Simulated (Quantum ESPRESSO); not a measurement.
Quantum ESPRESSO 7.5, DFT, PBE, plane waves, SSSP 1.1.2 efficiency PBE: rock-salt MnO (type II order), antiferromagnetic, atoms displaced, 4 atoms, spin-polarised from an antiferromagnetic start (nspin = 2, starting_magnetization ±0.5 on Mn). Basis and mesh were picked for this test and aren't claimed converged.

- cell = 5.44, 5.44, 5.44 Å; 33.6, 33.6, 33.6°
- distance to the nearest atom = 1.99 to 2.05 Å
- task = scf
- k mesh = 5×5×5
- ecutwfc = 45 Ry
- ecutrho = 360 Ry
- occupations = smearing
- smearing = gaussian
- degauss = 0.005 Ry
- conv_thr = 4e-09 Ry
- tprnfor = true
- tstress = false
- k-point pools (-nk) = 8
- diagonalization = david (default)
- k-points computed (for each spin) = 63
- bands = 25
- electrons = 42
- G-vectors of the density = 34031
- FFT grid = 64×64×64

Settings of this run: mixing_mode = plain, mixing_beta = 0.1, mixing_ndim = 8; 8 ranks.

```tsv
SCF iteration	band solver's avg # of iterations (first pass)	estimated scf accuracy (Ry)
1	2.5	1.73367859
2	1.0	0.96478531
3	3.1	0.21463477
4	4.0	0.13304529
5	3.3	0.03364922
6	6.8	0.04341917
7	1.0	0.03170949
8	2.1	0.00138933
9	6.5	0.00074379
10	2.1	0.00125619
11	2.0	0.00071907
12	1.9	0.00010879
13	1.9	0.00005965
14	1.1	0.00005479
15	1.0	0.00003562
16	1.1	0.00003533
17	2.4	0.00000417
18	2.3	0.00001055
19	1.9	0.00000522
20	1.3	0.00000326
21	1.5	0.00000130
22	4.2	0.00000057
23	2.5	0.00000014
24	4.7	0.00000130
25	5.9	0.00000076
26	2.5	0.00000018
27	3.3	0.00000001
28	3.7	0.00000005
29	1.0	0.00000004
30	1.4	0.00000006
31	5.0	4.7E-09
32	2.0	6.0E-10
```

It converged after 32 SCF iterations.

Q: Which change of one setting makes this cycle converge in far fewer steps?

A: This is not unique; one that fits is mixing_beta = 0.4 (13 SCF iterations) or mixing_beta = 0.7 (default) (16 SCF iterations), all else kept. The other changes of this size gave: mixing_beta = 1 (18); mixing_beta = 0.2 (19); mixing_mode = local-TF (22); mixing_mode = TF (25). The first change moves the result by: energy equal as printed, forces (largest component) 0.075 meV/Å, absolute magnetization equal as printed. Counts are of single runs.
